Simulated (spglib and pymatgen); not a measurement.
PrZn2 in Imma

```cif
data_Pr4Zn8
_chemical_formula_sum 'Pr4 Zn8'
_space_group_name_H-M_alt 'Imma'
_space_group_IT_number 74
_space_group_name_Hall '-I 2b 2'
_cell_length_a 4.60286
_cell_length_b 7.54059
_cell_length_c 7.41669
_cell_angle_alpha 90.000
_cell_angle_beta 90.000
_cell_angle_gamma 90.000
loop_
_atom_site_label
_atom_site_type_symbol
_atom_site_symmetry_multiplicity
_atom_site_Wyckoff_symbol
_atom_site_fract_x
_atom_site_fract_y
_atom_site_fract_z
_atom_site_occupancy
Pr1 Pr 4 e 0.00000 0.25000 0.54268 1
Zn1 Zn 8 h 0.00000 0.06034 0.16451 1
```

Q: What layers does a cut along (001) meet, and what is the surface unit cell?

A: Surface mesh 4.603 Å × 7.541 Å, angle 90.0°, area 34.71 Å². The stacking repeats (up to a lateral shift) every 3.708 Å. Layers (atoms within 0.1 Å grouped), per mesh:

```json
[
 {"layer": "1", "height (Å)": "0.00", "atoms": "Zn2", "gap to next (Å)": "0.90"},
 {"layer": "2", "height (Å)": "0.90", "atoms": "Pr", "gap to next (Å)": "0.63"},
 {"layer": "3", "height (Å)": "1.54", "atoms": "Pr", "gap to next (Å)": "0.90"},
 {"layer": "4", "height (Å)": "2.44", "atoms": "Zn2", "gap to next (Å)": "1.27"}
]
```

Coordinates from mp-1072856 of the Materials Project (computed, not measured). (spglib and pymatgen; tolerance 0.01 Å.)
